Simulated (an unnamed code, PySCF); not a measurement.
Molecule: C$_{2}$H$_{2}$ClF$_{3}$, net charge 0, singlet state. 
Structure (B3LYP-D3(BJ)/def2-TZVP (unnamed code) minimum search):
```xyz
8

C     -0.7468    -0.5363    -0.3693
C      0.7252    -0.2391    -0.1612
F      1.0808     0.9542    -0.6575
F      1.4501    -1.1814    -0.8035
F      1.0751    -0.2701     1.1323
Cl    -1.7884     0.6567     0.4435
H     -0.9630    -1.5209     0.0362
H     -0.9583    -0.5146    -1.4348
```

Total electronic energies in hartree. Correlated levels leave the core frozen unless marked. No spin-orbit coupling. Non-relativistic. CBS marks a two-point X^-3 extrapolation of the correlation energy; Hartree-Fock from the larger set. The bracket is a focal-point correction in the basis named.

```tsv
level	program	energy (Eh)
SVWN5/def2-TZVPD	PySCF	-833.27559
BLYP-D3(BJ)/def2-TZVPD	unnamed code + dftd3	-837.29112
B3LYP-D4/def2-TZVPD	unnamed code + dftd4	-837.36049
B3LYP/def2-TZVPD	unnamed code	-837.35115
PBE0/STO-3G	unnamed code	-826.38686
PBE0-D4/def2-TZVPD	unnamed code + dftd4	-836.81870
PBE0/def2-TZVPD	unnamed code	-836.81388
TPSSh-D4/def2-TZVPD	PySCF + dftd4	-837.35133
MP2/6-31G	unnamed code	-835.13758
SCS-MP2/aug-cc-pV(D+d)Z	unnamed code	-835.78261
CCSD/aug-cc-pV(D+d)Z	unnamed code	-835.85165
CCSD(T)/STO-3G	unnamed code	-824.87662
CCSD(T)/6-31G*	unnamed code	-835.65785
CCSD(T)/cc-pV(D+d)Z	unnamed code	-835.77192
RI-MP2/CBS(aug-cc-pV(T+d)Z,aug-cc-pV(Q+d)Z)+[CCSD(T)-MP2]/aug-cc-pV(T+d)Z	unnamed code	-836.4616
```

Totals of different functionals don't rank their quality; only differences between species are comparable.
